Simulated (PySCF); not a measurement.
Gas-phase reaction: SiCl2 + (CH3)2SiCl2 + 2 H → 2 CH3SiHCl2

Computed with PySCF and rigid-rotor harmonic-oscillator thermochemistry at 1 bar. † marks an energy on the PBE0/def2-TZVP geometry and frequencies; other levels use their own. MP2 freezes the core. Open shells (unrestricted): H (multiplicity 2); the rest are closed-shell singlets. MP2 isn't extrapolated to the basis-set limit; its ΔH°(298 K) is -552.1 kJ in def2-SVP and -571.5 kJ in def2-TZVPP. The harmonic model lacks anharmonicity and excited electronic states, which grow with temperature; levels with a mode under 35 cm⁻¹ are left out. Internal rotation in (CH3)2SiCl2, CH3SiHCl2 is treated as a harmonic vibration of one conformer, which makes the entropy rough.

| level | ΔE electronic, kJ | ΔH°(298 K), kJ | ΔS°(298 K), J/K | ΔG°(2000 K), kJ |
|---|---|---|---|---|
| BLYP/def2-TZVP† | -585 | -550 | -212 | -95 |
| M06-2X/def2-TZVP† | -608 | -573 | -212 | -117 |
| MP2/def2-SVP† | -587 | -552 | -212 | -96 |
| PBE/def2-SVP | -579 | -546 | -212 | -91 |
| PBE0/def2-TZVP | -606 | -571 | -212 | -115 |
| r2SCAN/def2-TZVP† | -622 | -587 | -212 | -131 |
| ωB97M-V/def2-TZVP† | -609 | -574 | -212 | -118 |
ΔH° is lowest at r2SCAN/def2-TZVP† and highest at PBE/def2-SVP. No reference value is set beside these.
